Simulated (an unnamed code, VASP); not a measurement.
# TePtS in two plane-wave programs

Aim: how closely do two programs agree when they are given the same cell, functional and k mesh? Of the first pair: The structure shown is the start of the unnamed-code relaxation below; VASP solves that cell, so the two are compared at the walk's first step.

Calculated with the unnamed code; plane waves, with VASP 6.6.1 beside it; revPBE.

## (1) Set-up

The cell holds 3 atoms: 1 Pt, 1 Te and 1 S. Its edges and angles: a = 3.774 Å, b = 3.774 Å, c = 28.936 Å, α = 90.0°, β = 90.0°, γ = 120.0°. Vacuum lies along c. The height across the vacuum is the one that the program set for its solve, not the one typed.

## (2) the unnamed code: relaxation, revPBE

The unnamed code runs on its default PAW (the set named soft_2) files.

The two programs are compared at the cell with which this relaxation starts, whose forces are those of its first step.

Input file input.yaml:

```yaml
crystal:
  lattice:
    - [3.7737752473, -2.9e-09, 0.0]
    - [-1.8868876212, 3.2681852338, 0.0]
    - [0.0, 0.0, 18.65900517]
  atoms:
    - { symbol: Pt, position: [0.3333333333, 0.6666666667, 0.50311653] }
    - { symbol: Te, position: [0.0, 0.0, 0.4311888] }
    - { symbol: S, position: [0.6666666667, 0.3333333333, 0.5688112] }
  periodic: [true, true, false]
kpoints:
  mp_grid: { grid: [7, 7, 1] }
scf:
  occupations: { method: fermi_dirac, width: 0.05 }
hamiltonian:
  xc: revpbe
output:
  forces: true
  stress: true
relax:
  f_tol: 0.02
  max_steps: 50
  cell: {}
```

Run with:

```bash
dft run input.yaml --threads 1 --pin off --max-ram 4096MiB --backend cpu --events-out ev --progress --plain --runs-dir out
```

Numbers of over 12 decimals in the logs are rounded to 6 here.

What it wrote:

```text
Warning: crystal.periodic: the lattice vector that does not repeat stood 0.000° off the slab's normal, 18.659 Å along it as the deck builds it. The run solves the slab on a vector along the normal, 28.936 Å long, with every atom where it was (on the deck's vector they left 16.09 Å outside them, and the widest stretch free of ions among them is 1.34 Å). A fractional position that the run reports is one of the run's ce [...]
crystal.periodic: the lattice vector that does not repeat stood 0.000° off the slab's normal, 18.659 Å along it as the deck builds it. The run solves the slab on a vector along the normal, 28.936 Å long, with every atom where it was (on the deck's vector they left 16.09 Å outside them, and the widest stretch free of ions among them is 1.34 Å). A fractional position that the run reports is one of the run's cell, which [...]
Engine: dft, aarch64-unknown-linux-gnu
Pseudopotentials: kind: paw
Pseudopotential: Pt, paw, valence charge 18, recommended cutoff 420 eV (normal), Pt.paw
Pseudopotential: Te, paw, valence charge 16, recommended cutoff 420 eV (normal), Te.paw
Pseudopotential: S, paw, valence charge 6, recommended cutoff 420 eV (normal), S.paw
Functional definition: revPBE
  parameter kappa = 1.245
  parameter beta = 0.066725
  exchange = pbe_x(kappa = kappa, mu = beta*pi^2/3)
  correlation = pbe_c(beta = beta)
Crystal: 3 atoms, lattice volume = 356.877 Å³
Basis set: ecut = 420 eV, 6997 PW (Γ), exchange–correlation on 54×54×400 points (8 copies of the dense FFT grid, shifted against one another)
Bands: 24, of which v1, the nominal top of the filled ones, is band 20 counted from 1 (19 counted from 0)
Symmetry: 6 space group operations
Space group: P3m1 (ITA 156), of the structure as read, at distance tolerance 7.1e-5 Å
k-points: 8 of 49 (time reversal used)
Non-local potential: Pt, projectors of the file, l = 0: 3, l = 1: 2, l = 2: 2, l = 3: 1
Non-local potential: Te, projectors of the file, l = 0: 2, l = 1: 2, l = 2: 2, l = 3: 2
Non-local potential: S, projectors of the file, l = 0: 2, l = 1: 2, l = 2: 2
PAW form: soft (Blöchl's): semilocal exchange-correlation on the pseudo side does not see the compensation charge
PAW frozen core: Pt, regenerated for the run's functional, and the local potential with it (the file was generated under x = pbe(κ = 0.804, μ = 0.219515), c = pbe(β = 0.066725))
PAW frozen core: Te, regenerated for the run's functional, and the local potential with it (the file was generated under x = pbe(κ = 0.804, μ = 0.219515), c = pbe(β = 0.066725))
PAW frozen core: S, regenerated for the run's functional, and the local potential with it (the file was generated under x = pbe(κ = 0.804, μ = 0.219515), c = pbe(β = 0.066725))
[...]
SCF iter   3: F=—  HF=-20424.554913 eV  |F-HF|=—  |Δ(HF+E_count)|=   2.44e-4  Δρ=6.72e-4  dr2=2.43e-3  ethr=2.62e-6  ⟨swp⟩=3.0  Hψ=316  notcnv=0
SCF iter   4: F=—  HF=-20424.554748 eV  |F-HF|=—  |Δ(HF+E_count)|=   1.65e-4  Δρ=4.01e-4  dr2=1.64e-4  ethr=2.62e-6  ⟨swp⟩=2.1  Hψ=246  notcnv=0
SCF iter   5: F=—  HF=-20424.554610 eV  |F-HF|=—  |Δ(HF+E_count)|=   1.38e-4  Δρ=8.08e-5  dr2=1.30e-5  ethr=4.09e-7  ⟨swp⟩=3.0  Hψ=377  notcnv=0
SCF iter   6: F=—  HF=-20424.554611 eV  |F-HF|=—  |Δ(HF+E_count)|=   7.24e-7  Δρ=3.04e-5  dr2=1.32e-5  ethr=3.26e-8  ⟨swp⟩=3.0  Hψ=414  notcnv=0
SCF iter   7: F=—  HF=-20424.554609 eV  |F-HF|=—  |Δ(HF+E_count)|=   1.96e-6  Δρ=1.32e-5  dr2=1.67e-6  ethr=3.26e-8  ⟨swp⟩=2.1  Hψ=252  notcnv=0
SCF iter   8: F=-20424.554608 eV  HF=-20424.554608 eV  |F-HF|=2.71e-8  |Δ(HF+E_count)|=   2.35e-7  Δρ=2.76e-6  dr2=3.44e-8  ethr=7.50e-10  ⟨swp⟩=5.4  Hψ=1111  notcnv=0
SCF 4 converged in 8 iterations: F = -20424.554608 eV  dr2 = 3.44e-8
relax step   4: F+E_penalty+E_count = -20424.55460836 eV  Δ(F+E_penalty+E_count) = -3.899e-3 eV  max|allowed force component| = 5.291e-2 eV/Å  Δτ_max = 0.0127 Å  P = -0.005 N/m  Ω = 367.661 Å³  energy of the carried Pulay correction = -4.623e-4 eV  fix = [c, alpha, beta]  reactions: c -0.000 N/m  (8 SCF iters, dr2 threshold 3.00e-7 eV, accepted)
[...]
relax step   5: F+E_penalty+E_count = -20424.55480229 eV  Δ(F+E_penalty+E_count) = -1.939e-4 eV  max|allowed force component| = 7.681e-3 eV/Å  Δτ_max = 0.0053 Å  P = +0.065 N/m  Ω = 368.026 Å³  energy of the carried Pulay correction = -4.777e-4 eV  fix = [c, alpha, beta]  reactions: c +0.000 N/m  (6 SCF iters, dr2 threshold 1.75e-7 eV, accepted)
[...]
relax step   6: F+E_penalty+E_count = -20424.55481838 eV  Δ(F+E_penalty+E_count) = -1.609e-5 eV  max|allowed force component| = 6.596e-4 eV/Å  Δτ_max = 0.0012 Å  P = +0.010 N/m  Ω = 368.463 Å³  energy of the carried Pulay correction = -4.961e-4 eV  fix = [c, alpha, beta]  reactions: c +0.000 N/m  (8 SCF iters, dr2 threshold 6.67e-9 eV, accepted)
[...]
relax step   7: F+E_penalty+E_count = -20424.55528416 eV  Δ(F+E_penalty+E_count) = -4.658e-4 eV  max|allowed force component| = 5.098e-4 eV/Å  Δτ_max = 0.0000 Å  P = +0.008 N/m  Ω = 368.463 Å³  fix = [c, alpha, beta]  reactions: c +0.000 N/m  stress off target by 7.64e-3 N/m on what of the cell is left free  SCF on the basis re-selected at this cell (its energy is not comparable with the rows above)  (9 SCF iters)
basis re-selected at this cell: Δ(F+E_penalty+E_count) = -4.658e-4 eV, ΔP = -0.002 N/m vs the last step (what re-selecting the basis moved, of the pressure what is left beyond the Pulay correction that the steps carried, after the strain that the cell walked since its last selection, with what the two solves' SCF thresholds leave and, on support functions, any second-order correction that the steps lacked; it is no m [...]
SCF converged after 9 iterations
Free energy (F): -20424.555284 eV
Harris-Foulkes:  -20424.555284 eV  (|F-HF|=1.65e-7)
Internal energy: -20424.555268 eV  (E = F + TS)
E sigma→0 (E₀):  -20424.555276 eV
Entropy (-TS):   -0.000016 eV (-0.005 meV/atom)
Fermi energy:    -4.946389 eV
--- Per-component energies (eV) ---
  E_band       = -1200.625779
  E_kinetic    = 921.987917
  E_local      = -71833.841739  (includes V_loc(G=0)·N_el)
  E_nonlocal   = -84.522641
  E_hartree    = 35480.310971
  E_xc         = -482.586266
  E_vxc        = -492.691405  (∫ρ·V_xc dr)
  E_paw        = -14734.763965  (= ΣΔE_a)
  E_vpaw       = -672.179725  (= ΣTr[D̂ρ^β])
  E_aug_tail   = 0.000015  (compensation charges beyond the density's cutoff)
  E_ewald      = 30308.942789
  E_core_change = -0.082348  (= ΣΔE_core)
  E_smearing   = -0.000016  (= −TS)
  E_closure    = -0.000000  (closes the sum)
  Σ components = -20424.555284   (vs F -20424.555284, Δ=0.00e0)
--- Forces (eV/Å), atoms counted from 1 ---
  atom   1  Pt     0.00000000    -0.00000000    -0.00044214
  atom   2  Te    -0.00000000     0.00000000    -0.00006804
  atom   3  S     -0.00000000    -0.00000000     0.00050959
  max |Σ_I F_I| component: 5.86e-7 eV/Å
--- 2D stress c σ (N/m, compression-positive) ---
        0.007645      -0.000000      -0.000000
       -0.000000       0.007645      -0.000000
       -0.000000      -0.000000       0.000000
  P = ½ c Tr σ = 0.0076 N/m
--- Relaxed structure (6 steps of the walk, 5 accepted, 1 SCFs on fresh bases) ---
  F+E_penalty+E_count = -20424.55528416 eV   max|allowed force component| = 5.098e-4 eV/Å   (the final SCF, on the basis selected at the relaxed cell)
  cell:  # Å, volume = 368.4629 Å³
    - [3.834545, -2.910636125099325e-9, 0]
    - [-1.917273, 3.320814, 0]
    - [0, 0, 28.935794]
  atoms:
    - { symbol: Pt, position: [0.333333, 0.666667, 0.325857] }
    - { symbol: Te, position: [-4.686863400718601e-19, -4.686863400718597e-19, 0.276397] }
    - { symbol: S, position: [0.666667, 0.333333, 0.367019] }
```

Wall time 55 s (1 thread of Arm Neoverse V1, shared host); peak memory 0.49 GiB.

The column dr2 measures how far the density is from self-consistency, as an energy; F and HF (Harris–Foulkes) agree once it is small.

## (3) VASP: single point, revPBE, start cell, pair 1

The same cell, functional, mesh and smearing now go to VASP, with its own data sets.

Lines of VASP's logs that name or quote its potential files are left out.

Input file INCAR:

```
SYSTEM = TePtS
PREC = Accurate
ENCUT = 400
EDIFF = 1E-06
NELM = 120
ISMEAR = -1
SIGMA = 0.05
LREAL = .FALSE.
ALGO = Normal
GGA = RE
NBANDS = 17
LASPH = .TRUE.
LORBIT = 11
LWAVE = .FALSE.
LCHARG = .FALSE.
ISIF = 2
LDIPOL = .TRUE.
IDIPOL = 3
DIPOL = 0.5 0.5 0.323
LVHAR = .TRUE.
GGA_COMPAT = .FALSE.
EFERMI = MIDGAP
NELMDL = -8
```

Input file POSCAR:

```
TePtS
1.0
    3.7737750000      0.0000000000      0.0000000000
   -1.8868880000      3.2681850000      0.0000000000
    0.0000000000      0.0000000000     28.9357940000
Pt Te S
1 1 1
Direct
    0.3333334217      0.6666666667      0.3244304960
    0.0000000884      0.0000000000      0.2780484959
    0.6666667550      0.3333333334      0.3667931490
```

Input file KPOINTS:

```
Automatic mesh
0
Gamma
7 7 1
0 0 0
```

PAW data sets: Pt, Te and S (PBE family, release 64).

Run with:

```bash
mpirun -np 1 vasp_std
```

What it wrote:

```text
[banner, memory and clock lines left out]
running    1 mpi-ranks, on    1 nodes
 distrk:  each k-point on    1 cores,    1 groups
 distr:  one band on    1 cores,    1 groups

 POSCAR found type information on POSCAR PtTeS
 POSCAR found :  3 types and       3 ions
|                                                                             |
|               ----> ADVICE to this user running VASP <----                  |
|                                                                             |
|     You enforced a specific xc type in the INCAR file but a different       |
|     [... a line on the potential file left out ...]
|     I HOPE YOU KNOW WHAT YOU ARE DOING!                                     |
|                                                                             |

 LDA part: xc-table for (Slater+PW92), standard interpolation
 POSCAR, INCAR and KPOINTS ok, starting setup
 FFT: planning ... GRIDC
 FFT: planning ... GRID_SOFT
 FFT: planning ... GRID
 WAVECAR not read
 entering main loop
       N       E                     dE             d eps       ncg     rms          rms(c)
DAV:   1     0.158945344486E+03    0.15895E+03   -0.60258E+03   272   0.738E+02
DAV:   2     0.459127900061E+01   -0.15435E+03   -0.14714E+03   451   0.146E+02
DAV:   3    -0.137499910141E+02   -0.18341E+02   -0.18144E+02   341   0.636E+01
DAV:   4    -0.140897352214E+02   -0.33974E+00   -0.33922E+00   375   0.106E+01
DAV:   5    -0.140958340307E+02   -0.60988E-02   -0.60979E-02   414   0.140E+00
DAV:   6    -0.140960449930E+02   -0.21096E-03   -0.21096E-03   415   0.192E-01
DAV:   7    -0.140960462693E+02   -0.12762E-05   -0.12762E-05   438   0.156E-02
DAV:   8    -0.140960462969E+02   -0.27629E-07   -0.27385E-07   279   0.208E-03    0.144E+01
DAV:   9    -0.132416022521E+02    0.85444E+00   -0.54015E+00   382   0.211E+01    0.937E+00
DAV:  10    -0.131637839147E+02    0.77818E-01   -0.20861E+00   313   0.113E+01    0.365E+00
DAV:  11    -0.130882382166E+02    0.75546E-01   -0.28362E-01   349   0.427E+00    0.637E-01
DAV:  12    -0.130877109685E+02    0.52725E-03   -0.46193E-02   388   0.163E+00    0.375E-01
DAV:  13    -0.130875226888E+02    0.18828E-03   -0.30978E-03   392   0.393E-01    0.215E-01
DAV:  14    -0.130876406576E+02   -0.11797E-03   -0.88573E-04   366   0.160E-01    0.966E-02
[...]
DAV:  18    -0.130877578031E+02   -0.11388E-04   -0.22742E-06   299   0.705E-03    0.792E-03
DAV:  19    -0.130877797882E+02   -0.21985E-04   -0.24043E-06   266   0.694E-03    0.404E-03
DAV:  20    -0.130877986352E+02   -0.18847E-04   -0.12709E-06   284   0.390E-03    0.156E-03
DAV:  21    -0.130878058578E+02   -0.72226E-05   -0.38315E-07   270   0.205E-03    0.176E-03
DAV:  22    -0.130878115823E+02   -0.57246E-05   -0.33257E-07   253   0.171E-03    0.111E-03
DAV:  23    -0.130878138483E+02   -0.22660E-05   -0.86248E-08   263   0.106E-03    0.703E-04
DAV:  24    -0.130878162110E+02   -0.23627E-05   -0.58195E-08   253   0.854E-04    0.421E-04
DAV:  25    -0.130878168067E+02   -0.59573E-06   -0.16230E-08   303   0.545E-04
   1 F= -.13087817E+02 E0= -.13087816E+02  d E =-.186501E-05
```

(Continued in part 2 of 2.)

[Lines on the potential files, build, host, timing and source positions are cut from VASP's logs without a mark.]

[Logs are printed without paths, hosts, clocks, repeated set-up lines and the standing remarks that a program may print on its own settings, such as how far it seeks lower states.]

[Hosts, paths, dates, database ids (printed as entryN), source tags and the programs' standing remarks are cut or masked in the printed files.]

[VASP runs that did not converge can be left out without a line of their own.]
